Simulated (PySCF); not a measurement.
Gas-phase reaction: ZrOCl2 + 2 H2O + Cl2 ⇌ ZrCl4.H2O + 2 OH

Method: PySCF energies (xtb for GFN2) plus ideal-gas RRHO corrections (1 bar). † marks an energy on the PBE0/def2-TZVP geometry and frequencies; other levels use their own. CCSD(T) freezes the core. Open shells (unrestricted): OH (multiplicity 2); the rest are closed-shell singlets. GFN2 has no spin-polarisation term. Spin-orbit splitting is ignored; it lowers the true energy and changes the entropy of OH. B3LYP is the form with VWN-RPA correlation. Zr: scalar-relativistic def2 core potential, no spin-orbit coupling. Adducts (ZrCl4.H2O) have no counterpoise correction, and HF, PBE, BLYP, B3LYP and PBE0 lack dispersion. ZrOCl2, ZrCl4.H2O: computed as isolated molecules; such fragments, hydroxides, amides, oligomers or adducts are transient or little studied in the gas. CCSD(T) isn't extrapolated to the basis-set limit. Warning, large T1 diagnostic: ZrOCl2 (CCSD(T)/def2-SVP†).

| level | ΔH°(298 K), kJ |
|---|---|
| B3LYP/def2-TZVP† | (withheld) |
| BLYP/def2-TZVP† | (withheld) |
| CCSD(T)/def2-SVP† | -93 |
| GFN2-xTB | 49 |
| HF/def2-TZVP† | -256 |
| PBE0/def2-QZVP† | -7 |
| PBE0/def2-TZVP | -18 |
| r2SCAN/def2-TZVP† | -43 |
| ωB97M-V/def2-TZVP† | (withheld) |
| ωB97X-V/def2-TZVP† | (withheld) |

Question: Fill in the missing entries.

Answer: 
- B3LYP/def2-TZVP†, ΔH°(298 K), kJ: -5
- BLYP/def2-TZVP†, ΔH°(298 K), kJ: 40
- ωB97M-V/def2-TZVP†, ΔH°(298 K), kJ: -24
- ωB97X-V/def2-TZVP†, ΔH°(298 K), kJ: -27
